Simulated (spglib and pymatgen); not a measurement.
**PtCI2O: one structure**

This cell was written in a non-standard basis with a shifted origin.

```xyz
20
Lattice="-11.1826 0.0000 0.0000 5.5913 -4.7942 0.0000 -10.9988 4.7942 12.6258" Properties=species:S:1:pos:R:3 pbc="T T T"
C     -7.0732     0.9633     9.7678
C     -8.8265     0.9633     5.6657
C    -11.5303    -0.2065    11.9786
C     -4.3695    -0.2065     3.4549
I    -10.4336     4.1099    11.7685
I    -13.3211     1.4411     5.4556
I     -4.9803    -1.7018     7.3511
I    -11.0575    -0.6843     3.6650
I     -7.8678    -2.3356     1.0382
I    -10.9195    -1.7018     8.0824
I    -13.7613     1.4411     9.9779
I     -2.6244    -2.3356     1.7695
O     -8.2185     0.8434     9.6875
O    -10.3851    -0.0866    12.0589
O     -5.5147    -0.0866     3.3746
O     -7.6813     0.8434     5.7460
Pt   -18.9694     4.3977    11.8732
Pt   -10.6744     1.1532     5.5603
Pt    -2.5216    -0.3964     3.5604
Pt   -16.4080     1.1532     9.8733
```

**Question.** What is the symmetry of this crystal? Give space group, standard cell and sites.

**Answer.** Monoclinic, point group 2/m, Pearson symbol mS40; the primitive cell holds 20 atoms. Sites, in one of the equivalent choices of origin:

Space group C2/c (No. 15); a = 11.1826 Å, b = 9.5883 Å, c = 13.7351 Å, α = 90.00°, β = 113.19°, γ = 90.00°

```
atom  site  symmetry       x       y       z
----  ----  --------  ------  ------  ------
Pt      8f         1  0.1738  0.0808  0.5792
C       8f         1  0.3431  0.0610  0.5875
I       8f         1  0.2485  0.2170  0.2790
I       8f         1  0.4331  0.3892  0.0709
O       8f         1  0.0515  0.4515  0.4061
```

The structure is the DFT-relaxed one (GGA, GGA+U or r2SCAN) of Materials Project entry mp-558381. Worked out with spglib and pymatgen to 0.01 Å.
